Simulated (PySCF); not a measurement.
Gas-phase reaction: C4H10 (n-butane) + H2 = 2 C2H6

Energies from PySCF, thermal terms from the rigid-rotor harmonic-oscillator model, ideal gas at 1 bar. Table values come from the NASA 1993 polynomials. † marks an energy on the PBE0/def2-TZVP geometry and frequencies; other levels use their own. 6-31G* has spherical d functions here. All species are closed-shell singlets. B3LYP is the form with VWN-RPA correlation.

Levels: a) B3LYP/def2-TZVP†; b) PBE/def2-TZVP†; c) HF/6-31G*.

Order the levels by the distance of their ΔH°(298 K) from the table for this reaction, closest first.

b (-7 kJ), a (-15 kJ), c (-25 kJ)

The table gives -42 kJ. The order holds for this reaction alone, and for the 1993 entries, some of which have been revised since.
